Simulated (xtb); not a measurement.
Br3Si, charge +1, singlet, geometry from GFN2-xTB (a state made from the parent by changing its charge); GFN1-xTB (xtb).

Input for xtb:
```
$ xtb coord --gfn 1 --chrg 1 --json

# file coord
$coord
      3.8116317151      -1.3868431121       0.0188886441  br
      0.0003291903       0.0005687698      -0.0318174132  si
     -3.1063746060      -2.6071274454      -0.0744999580  br
     -0.7053887853       3.9937430533       0.0683382792  br
$end
```

Problem. What does xtb print? Leave out banner, timings and long lists.

Solution. 
```
   ID    Z sym.   atoms
    1   35 br     1, 3, 4
    2   14 si     2

           -------------------------------------------------
          |                Calculation Setup                |
           -------------------------------------------------

           -------------------------------------------------
          |                 G F N 1 - x T B                 |
           -------------------------------------------------

          ...................................................
          :                      SETUP                      :
          :.................................................:
          :  # basis functions                  40          :
          :  # atomic orbitals                  36          :
          :  # shells                           12          :
          :  # electrons                        24          :
          :  # halogen bonds                     0          :
          :  max. iterations                   250          :
          :  Hamiltonian                  GFN1-xTB          :
          :  restarted?                      false          :
          :  GBSA solvation                  false          :
          :  PC potential                    false          :
          :  electronic temp.          300.0000000     K    :
          :  accuracy                    1.0000000          :
          :  -> integral cutoff          0.2500000E+02      :
          :  -> integral neglect         0.1000000E-07      :
          :  -> SCF convergence          0.1000000E-05 Eh   :
          :  -> wf. convergence          0.2000000E-04 e    :
          :  Broyden damping             0.4000000          :
          :  net charge                          1          :
          :  unpaired electrons                  0          :
          ...................................................

 iter      E             dE          RMSdq      gap      omega  full diag
   1    -13.0618381 -0.130618E+02  0.890E+00    4.97       0.0  T
   2    -13.0013859  0.604522E-01  0.704E+00    3.36       1.0  T
   3    -13.0862181 -0.848322E-01  0.480E+00    5.03       1.0  T
   4    -13.2481157 -0.161898E+00  0.453E-01    4.34       1.0  T
   5    -13.2488121 -0.696347E-03  0.281E-01    4.43       1.0  T
   6    -13.2493572 -0.545098E-03  0.614E-02    4.38       1.0  T
   7    -13.2493925 -0.353418E-04  0.162E-02    4.40       3.1  T
   8    -13.2493949 -0.243715E-05  0.219E-03    4.39      22.8  T
   9    -13.2493950 -0.328299E-07  0.251E-04    4.39     199.0  T
  10    -13.2493950 -0.608411E-09  0.715E-07    4.39   69911.9  T
  11    -13.2493950  0.195399E-13  0.361E-07    4.39  100000.0  T

   *** convergence criteria satisfied after 11 iterations ***

         :::::::::::::::::::::::::::::::::::::::::::::::::::::
         ::                     SUMMARY                     ::
         :::::::::::::::::::::::::::::::::::::::::::::::::::::
         :: total energy             -13.166689950894 Eh    ::
         :: gradient norm              0.053051177362 Eh/a0 ::
         :: HOMO-LUMO gap              4.393645455039 eV    ::
         ::.................................................::
         :: SCC energy               -13.249394968032 Eh    ::
         :: -> electrostatic           0.101955159357 Eh    ::
         :: repulsion energy           0.085173914092 Eh    ::
         :: dispersion energy         -0.002468896954 Eh    ::
         :: halogen bond corr.         0.000000000000 Eh    ::
         :: add. restraining           0.000000000000 Eh    ::
         :: total charge               1.000000000000 e     ::
         :::::::::::::::::::::::::::::::::::::::::::::::::::::

           -------------------------------------------------
          |                Property Printout                |
           -------------------------------------------------

    * Orbital Energies and Occupations

         #    Occupation            Energy/Eh            Energy/eV
      -------------------------------------------------------------
         1        2.0000           -0.9737657             -26.4975
         2        2.0000           -0.9675623             -26.3287
         3        2.0000           -0.9675623             -26.3287
         4        2.0000           -0.8277688             -22.5247
         5        2.0000           -0.7231429             -19.6777
         6        2.0000           -0.7231429             -19.6777
         7        2.0000           -0.7047245             -19.1765
         8        2.0000           -0.7043893             -19.1674
         9        2.0000           -0.7043893             -19.1674
        10        2.0000           -0.7014769             -19.0882
        11        2.0000           -0.7014769             -19.0882
        12        2.0000           -0.6837460             -18.6057 (HOMO)
        13                         -0.5222825             -14.2120 (LUMO)
        14                         -0.4859991             -13.2247
        15                         -0.4157844             -11.3141
        16                         -0.4157844             -11.3141
        17                         -0.3758139             -10.2264
        18                         -0.3758139             -10.2264
        19                         -0.3603375              -9.8053
        20                         -0.3495798              -9.5126
        21                         -0.3495798              -9.5126
        22                         -0.3402094              -9.2576
        23                         -0.3402094              -9.2576
       ...                                ...                  ...
        36                          1.1369179              30.9371
      -------------------------------------------------------------
                  HL-Gap            0.1614635 Eh            4.3936 eV
             Fermi-level           -0.6030142 Eh          -16.4089 eV

  Mulliken/CM5 charges         n(s)   n(p)   n(d)
     1br    0.11463  0.18611   1.902  4.997 -0.014
     2si    0.65611  0.44167   1.227  1.088  1.029
     3br    0.11463  0.18611   1.902  4.997 -0.014
     4br    0.11463  0.18611   1.902  4.997 -0.014

Wiberg/Mayer (AO) data.
largest (>0.10) Wiberg bond orders for each atom

 ---------------------------------------------------------------------------
     #   Z sym  total        # sym  WBO       # sym  WBO       # sym  WBO
 ---------------------------------------------------------------------------
     1  35 br   1.678 --     2 si   1.505
     2  14 si   4.514 --     1 br   1.505     3 br   1.505     4 br   1.505
     3  35 br   1.678 --     2 si   1.505
     4  35 br   1.678 --     2 si   1.505
 ---------------------------------------------------------------------------

Topologies differ in total number of bonds
Writing topology from bond orders to xtbtopo.mol

 dipole moment from electron density (au)
     X       Y       Z
   0.0005   0.0009  -0.0525  total (Debye):    0.133

           -------------------------------------------------
          | TOTAL ENERGY              -13.166689950894 Eh   |
          | GRADIENT NORM               0.053051177362 Eh/α |
          | HOMO-LUMO GAP               4.393645455039 eV   |
           -------------------------------------------------

normal termination of xtb
```
